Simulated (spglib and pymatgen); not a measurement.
Space group Pnma (No. 62); a = 6.809 Å, b = 4.235 Å, c = 17.827 Å, α = 90.00°, β = 90.00°, γ = 90.00°

```csv
atom,site,symmetry,x,y,z
Tb,4c,.m.,0.1692,0.2500,0.2042
Tb,4c,.m.,0.1716,0.2500,0.4148
Al,4c,.m.,0.0503,0.7500,0.0646
Ge,4c,.m.,0.2484,0.2500,0.0346
Ge,4c,.m.,0.1447,0.2500,0.8117
Ge,4c,.m.,0.0333,0.2500,0.6728
```

Question: Generate every atomic position in the conventional cell.

Answer: 24 atoms, in fractional coordinates:

```tsv
atom	x	y	z
Tb	0.1692	0.2500	0.2042
Tb	0.3308	0.7500	0.7042
Tb	0.6692	0.2500	0.2958
Tb	0.8308	0.7500	0.7958
Tb	0.1716	0.2500	0.4148
Tb	0.3284	0.7500	0.9148
Tb	0.6716	0.2500	0.0852
Tb	0.8284	0.7500	0.5852
Al	0.0503	0.7500	0.0646
Al	0.4497	0.2500	0.5646
Al	0.5503	0.7500	0.4354
Al	0.9497	0.2500	0.9354
Ge	0.2484	0.2500	0.0346
Ge	0.2516	0.7500	0.5346
Ge	0.7484	0.2500	0.4654
Ge	0.7516	0.7500	0.9654
Ge	0.1447	0.2500	0.8117
Ge	0.3553	0.7500	0.3117
Ge	0.6447	0.2500	0.6883
Ge	0.8553	0.7500	0.1883
Ge	0.0333	0.2500	0.6728
Ge	0.4667	0.7500	0.1728
Ge	0.5333	0.2500	0.8272
Ge	0.9667	0.7500	0.3272
```

Structure: Materials Project mp-571381, relaxed with DFT. Worked out with spglib and pymatgen to 0.01 Å.
